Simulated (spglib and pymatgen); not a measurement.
Space group P2₁/m (No. 11); a = 8.875 Å, b = 3.133 Å, c = 12.454 Å, α = γ = 90.00°, β = 104.14°

```tsv
atom	site	symmetry	x	y	z
Ca	2e	m	0.3839	0.7500	0.3315
Ca	2e	m	0.0066	0.7500	0.3503
Ca	2e	m	0.3312	0.7500	0.0524
Rh	2e	m	0.2717	0.2500	0.5443
Rh	2e	m	0.0005	0.2500	0.1083
Rh	2e	m	0.6456	0.2500	0.1941
O	2e	m	0.1248	0.7500	0.1801
O	2e	m	0.2130	0.2500	0.3832
O	2e	m	0.1286	0.7500	0.5476
O	2e	m	0.5857	0.2500	0.4498
O	2e	m	0.3267	0.2500	0.7055
O	2e	m	0.4196	0.2500	0.1914
O	2e	m	0.8760	0.2500	0.2148
O	2e	m	0.6087	0.7500	0.0867
O	2e	m	0.1170	0.2500	0.9858
```

Question: List the strongest reflections for Mo Kα radiation (λ = 0.71073 Å).

Answer: Simulated powder pattern, Mo Kα, λ = 0.71073 Å (kinematic, ideal powder, no thermal factors, no anomalous dispersion; the 30 strongest lines at most, above 1 %, up to 2θ = 45°):

```
2θ (°)  I/Imax (%)             hkl
------  ----------  --------------
6.45            85           (101)
9.25           100        (-2 0 1)
10.13           32           (003)
14.00           34        (-1 1 1)
14.23           84           (300)
14.50           90        (-2 0 4)
14.55           22           (111)
14.68           86           (012)
15.39           78           (104)
15.94           53           (112)
16.42           31        (-1 0 5)
16.50           21        (-1 1 3)
16.57           21        (-2 1 2)
17.88           20           (113)
19.30           54        (-3 1 2)
19.34           27           (310)
20.23           27  (311)+(-2 0 6)
20.30           26           (213)
21.64           25           (312)
24.14           38        (-2 1 6)
24.36           24        (-4 1 4)
25.12           19           (215)
26.22           46           (020)
26.58           22        (-1 1 7)
26.97           23        (-5 1 3)
29.19           20           (414)
29.76           24        (-4 1 7)
29.96           20           (320)
30.09           22        (-2 2 4)
30.55           25  (124)+(-3 1 8)
```

Structure: Materials Project mp-1193602, relaxed with DFT. By spglib and pymatgen, symprec 0.01 Å.
